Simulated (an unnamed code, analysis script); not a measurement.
## EuZn2Sb2: exchange couplings from spin spirals, by hand

Solve by hand for the leading couplings of EuZn2Sb2 from a few spiral energies, and test them on the rest.

Main program and level: unnamed code; PBEsol with U = 6 eV on Eu f (ortho-atomic projectors), PAW set soft_1.

**What experiment says.**

“Observation of paramagnetic spin-degeneracy lifting in EuZn2Sb2” (2024, arxiv:2407.14481) reports for EuZn2Sb2, trigonal, by SQUID magnetic susceptibility (single crystal grown from Zn-Sb flux): ordering temperature (Neel temperature) 13.3 K.

## (1) The starting structure

Symmetry: P-3m1, No. 164, trigonal system. The conventional cell has a = 4.511 Å, b = 4.511 Å, c = 7.523 Å, α = 90.00°, β = 90.00°, γ = 120.00°. Nearest to Eu lie 6 Sb at 3.29 Å. Zn has 4 Sb at 2.70 to 2.79 Å nearest. Nearest to Sb lie 4 Zn at 2.70 to 2.79 Å and 3 Eu at 3.29 Å. Farther neighbours are not listed.

The cell comes from the Materials Project, a database of computed structures, and the real compound, where it exists, may take another one.

## (2) One of the runs

input.yaml

```yaml
crystal:
  lattice:
    - [4.5108652591, 0.0, 0.0]
    - [-2.2554326296, 3.9065239075, 0.0]
    - [0.0, 0.0, 7.52254615]
  atoms:
    - { symbol: Eu, position: [0.0, 0.0, 0.0], spin: 6.94, spin_axis: [1.0, 0.0, 0.0] }
    - { symbol: Zn, position: [0.66666667, 0.33333333, 0.36150299] }
    - { symbol: Zn, position: [0.33333333, 0.66666667, 0.63849701] }
    - { symbol: Sb, position: [0.66666667, 0.33333333, 0.73257433] }
    - { symbol: Sb, position: [0.33333333, 0.66666667, 0.26742567] }
kpoints:
  mp_grid: { grid: [12, 12, 4] }
hamiltonian:
  xc: pbesol
  hubbard:
    projectors: ortho-atomic
    sites: [{ species: Eu, l: f, u_eff: 6.0 }]
  pseudopotentials: { kind: paw, paw: { folder: soft_1 }, xc_functional: pbe }
scf:
  occupations: { method: fermi_dirac, width: 0.05 }
  max_iter: 120
  convergence: { dr2_threshold: 1.0e-08 }
basis:
  ecutwfc: 420.0
magnetization:
  noncollinear: true
  spin_spiral: { q: [0.33333333, 0.33333333, 0.0] }
checkpoint:
  read: start
```

The run is started by

```console
dft run input.yaml --threads 4 --pin off --max-ram 16384MiB --backend cpu --events-out ev --progress --plain --runs-dir out
```

Numbers of over 12 decimals in the logs are rounded to 6 here.

What it wrote:

```text
[...]
E_vhub       = -20.645484  (the Hubbard potential's part of the band-sum identity)
  E_paw        = -19029.475489  (= ΣΔE_a)
  E_vpaw       = -1917.801672  (= ΣTr[D̂ρ^β])
  E_aug_tail   = -0.000248  (compensation charges beyond the density's cutoff)
  E_ewald      = -6861.192012
  E_core_change = 2.846148  (= ΣΔE_core)
  E_smearing   = -0.002543  (= −TS)
  E_closure    = 0.000000  (closes the sum)
  Σ components = -28045.040410   (vs F -28045.040410, Δ=0.00e0)
[key lines of the parts left out:]
SCF converged after 8 iterations
Magnetization: |M| = 6.7502 μB,  M = (+6.7502, -0.0000, +0.0000) μB
Free energy (F): -28045.040410 eV
Fermi energy:    9.594670 eV
```

Run time: 17 min. Hardware: 4 threads of Arm Neoverse V1, shared host; peak memory 13 GiB.

## (3) The energies

All runs are this input with another q; energies count from q = 0, for the one Eu atom of the cell, with the moments at 90° to the axis. The moment in the atom's sphere stays within 1 % of 6.94 μB.

| q (reciprocal lattice) | E(q) − E(0) (meV) |
| --- | --- |
| (0.167, 0, 0) | 0.07 |
| (0.333, 0, 0) | 0.52 |
| (0.5, 0, 0) | ? |
| (0.333, 0.333, 0) | 2.28 |
| (0.167, 0.167, 0) | 0.51 |
| (0, 0, 0.5) | -1.47 |
| (0.167, 0, 0.5) | -0.27 |
| (0.333, 0, 0.5) | 1.31 |

Wanted: the energy at q = (0.5, 0, 0).

## (4) The model

With E = −Σ J_ij e_i·e_j over ordered pairs of unit vectors, a spiral of cone angle θ has e_i·e_j = cos²θ + sin²θ cos(2π q·n) for atoms a lattice vector n apart. So E(q) − E(0) = sin²θ Σ_shells J_s c_s(q), with c_s(q) = Σ_n [1 − cos(2π q·n)] over the vectors of shell s; here sin²θ = 1.

The nearest 3 shells of Eu: 6 atoms at 4.51 Å, 2 atoms at 7.52 Å and 6 atoms at 7.81 Å.

| q | c_1 | c_2 | c_3 |
| --- | --- | --- | --- |
| (0.167, 0, 0) | 2 | 0 | 5 |
| (0.333, 0, 0) | 6 | 0 | 9 |
| (0.5, 0, 0) | 8 | 0 | 8 |
| (0.333, 0.333, 0) | 9 | 0 | 0 |
| (0.167, 0.167, 0) | 5 | 0 | 8 |
| (0, 0, 0.5) | 0 | 4 | 0 |
| (0.167, 0, 0.5) | 2 | 4 | 5 |
| (0.333, 0, 0.5) | 6 | 4 | 9 |

## (5) Solving for the couplings

3 wavevectors fix 3 couplings:

- 2 J_1 + 0 J_2 + 5 J_3 = 0.07 meV, at q = (0.167, 0, 0)
- 9 J_1 + 0 J_2 + 0 J_3 = 2.28 meV, at q = (0.333, 0.333, 0)
- 2 J_1 + 4 J_2 + 5 J_3 = -0.27 meV, at q = (0.167, 0, 0.5)

The solution is J_1 = 0.253 meV, J_2 = -0.085 meV and J_3 = -0.0873 meV. The other points test it:

| q | from the model (meV) | computed (meV) |
| --- | --- | --- |
| (0.333, 0, 0) | 0.73 | 0.52 |
| (0.167, 0.167, 0) | 0.57 | 0.51 |
| (0, 0, 0.5) | -0.34 | -1.47 |
| (0.333, 0, 0.5) | 0.39 | 1.31 |

At the withheld point, 8 × (0.253) + 0 × (-0.085) + 8 × (-0.0873) = 1.33 meV.

## (6) An ordering temperature

In mean field, classical unit spins order at k_BT = (2/3) J(q*), where J(q) = J(0) − Σ J_s c_s(q) and q* makes it largest. Here J(0) = 6 × (0.253) + 2 × (-0.085) + 6 × (-0.0873) = 0.826 meV. On a grid of twelfths the sum Σ J_s c_s is lowest, -0.34 meV, at q* = (0, 0, 0.5) (or a point equivalent to it), so J(q*) = 1.166 meV. T = 2 × 1.166 / (3 × 0.08617) = 9.02 K.

## (7) Outcome

```yaml
predicted_at_the_withheld_point: 1.33 meV
computed_there: 0.774 meV
j_1: 0.253 meV
j_2: -0.085 meV
j_3: -0.0873 meV
mean_field_temperature_by_hand: 9.02 K
```

In words: The model predicts 1.33 meV at the withheld point, and the run gave 0.774 meV, a miss of 15 % of the energy range, so the prediction fails. The points that fix the couplings were chosen among well-conditioned sets, weighing the miss at the visible test points against simple coefficients; there 3 shells miss by up to 1.1 meV, 30 % of the range. That is too much: this solution does not describe the spirals, and its couplings and temperature are no more than a scale. A least-squares fit of 4 shells to the points with a result (1 of the path's points have none), r.m.s. miss 0.19 meV, gives J_1 = 0.417, J_2 = 0.228 and J_3 = -0.102 meV and 19.5 K. Mean field leaves out fluctuations and runs high. No spin–orbit coupling is included.

Comparison with the measured values:

| quantity | measured | mean field on the full fit |
| --- | --- | --- |
| ordering temperature (K) | 13.3 | 19.5 (+46.9 %) |

Measured values from arxiv:2407.14481 (2024).

How well it matches: The ordering temperature is off by +46.9 %: a clear miss. Mean-field temperatures run high for given couplings and spin length. No cell relaxation is part of this session.

[Logs and program files are shortened in this print: banners, set-up blocks, solver, clock and traceback lines can be left out without a mark of their own.]

[Logs are printed without paths, hosts, clocks, repeated set-up lines and the standing remarks that a program may print on its own settings, such as how far it seeks lower states.]

[Hosts, paths, dates, database ids (printed as entryN), source tags and the programs' standing remarks are cut or masked in the printed files.]
